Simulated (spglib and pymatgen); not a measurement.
Simulated powder pattern, Cu Kα, λ = 1.54184 Å (kinematic, ideal powder, no thermal factors, no anomalous dispersion; the 14 strongest lines at most, above 1 %, up to 2θ = 90°):

```tsv
2θ (°)	I/Imax (%)
23.72	11
23.87	11
32.27	59
33.91	21
39.90	43
40.09	100
40.44	36
41.89	11
44.22	11
64.58	10.0
64.85	13
64.99	14
71.35	25
71.60	11
```

### Question
Which structure gives this pattern?
A. Tb3(Al3Ru)4, P6₃/mmc (No. 194), a = b = 8.7714 Å, c = 9.5224 Å, α = β = 90.00°, γ = 120.00°
B. Tb(BRu)4, I4₁/acd, origin choice 1 (No. 142), a = b = 7.4549 Å, c = 15.0033 Å, α = β = γ = 90.00°
C. TaBRu, Pbam (No. 55), a = 8.9815 Å, b = 15.6100 Å, c = 3.1074 Å, α = β = γ = 90.00°
D. Tb2B6Ru, Pbam (No. 55), a = 9.1686 Å, b = 11.5288 Å, c = 3.6787 Å, α = β = γ = 90.00°

### Answer
B, Tb(BRu)4, I4₁/acd, origin choice 1 (No. 142), a = b = 7.4549 Å, c = 15.0033 Å, α = β = γ = 90.00°

Other candidates: Tb2B6Ru, DFT-relaxed, Materials Project mp-1200192; TaBRu, DFT-relaxed, Materials Project mp-1195237; Tb3(Al3Ru)4, DFT-relaxed, Materials Project mp-1195573.

Structure: Materials Project mp-1199943, relaxed with DFT. Worked out with spglib and pymatgen to 0.01 Å.
